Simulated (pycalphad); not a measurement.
Source of the numbers: pycalphad with the COST 507 light-alloy database (1999); pressure 1 atm. The data set is of 1999 and partly superseded. Diffusion is slow at the low end, where real alloys seldom reach equilibrium.

Molar enthalpy of Ti-58.46Al (wt.%) in equilibrium (SER reference):

| T (°C) | H (kJ/mol) | phases |
|---|---|---|
| 2327 | 65.03 | liquid |
| 2227 | 61.44 | liquid |
| 2127 | 57.85 | liquid |
| 2027 | 54.26 | liquid |
| 1927 | 50.67 | liquid |
| 1827 | 47.08 | liquid |
| 1727 | 43.49 | liquid |
| 1627 | 39.90 | liquid |
| 1527 | 36.32 | liquid |
| 1427 | 32.77 | liquid |
| 1377 | 31.02 | liquid |
| 1327 | 3.85 | AL3M_D022 + AL11TI5 |
| 1277 | 1.86 | AL3M_D022 + AL11TI5 |
| 1227 | -0.02 | AL3M_D022 + AL11TI5 |
| 1127 | -3.62 | AL3M_D022 + AL11TI5 |
| 1027 | -7.09 | AL3M_D022 + AL11TI5 |
| 927 | -10.93 | AL3M_D022 + AL2TI |
| 827 | -14.27 | AL3M_D022 + AL2TI |
| 727 | -17.57 | AL3M_D022 + AL2TI |
| 627 | -20.90 | AL3M_D022 + AL2TI |
| 527 | -24.08 | AL3M_D022 + AL2TI |
| 427 | -27.10 | AL3M_D022 + AL2TI |
| 327 | -29.99 | AL3M_D022 + AL2TI |
| 227 | -32.78 | AL3M_D022 + AL2TI |

Cooling from 1377 °C to 1327 °C, across the freezing range, releases 27.2 kJ/mol, or 824 J/g. The slope is 35 J/(mol K) in the liquid and 40 J/(mol K) just below the solidus, where it includes any heat of precipitation. Liquidus 1374 °C, solidus 1373 °C. Changes were sought between steps of 50 K, so a narrower field can be missed.

Database names, with the compositions (at.%) that they take in these runs: AL3M_D022: Al 73-75 Ti 25-27; AL11TI5: Al 68 Ti 32; AL2TI: Al 67 Ti 33.
